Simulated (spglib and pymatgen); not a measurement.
Simulated powder pattern, Co Kα, λ = 1.79026 Å (kinematic, ideal powder, no thermal factors, no anomalous dispersion; the 14 strongest lines at most, above 1 %, up to 2θ = 90°):

```tsv
2θ (°)	I/Imax (%)
28.29	32
29.76	21
31.26	33
32.16	87
32.45	71
32.70	100
32.74	77
34.70	75
38.27	44
38.79	19
38.90	23
40.02	66
40.52	19
54.54	20
```

Pick the candidate that matches the pattern.
(A) Cs2NiO2, I4/mmm (No. 139), a = b = 4.4043 Å, c = 13.5829 Å, α = β = γ = 90.00°
(B) FeAgO2, R-3m, hexagonal axes (No. 166), a = b = 2.9078 Å, c = 18.3819 Å, α = β = 90.00°, γ = 120.00°
(C) FeAgO2, P6₃/mmc (No. 194), a = b = 3.0270 Å, c = 12.4831 Å, α = β = 90.00°, γ = 120.00°
(D) Cs4FeO3, P-1 (No. 2), a = 7.0605 Å, b = 7.1190 Å, c = 9.9983 Å, α = 80.72°, β = 71.49°, γ = 64.22°

D, Cs4FeO3, P-1 (No. 2), a = 7.0605 Å, b = 7.1190 Å, c = 9.9983 Å, α = 80.72°, β = 71.49°, γ = 64.22°

Other candidates: FeAgO2, DFT-relaxed, Materials Project mp-18966; FeAgO2, DFT-relaxed, Materials Project mp-19225; Cs2NiO2, DFT-relaxed, Materials Project mp-755100.

Structure: Materials Project mp-1205381, relaxed with DFT. Analysis: spglib and pymatgen, 0.01 Å.
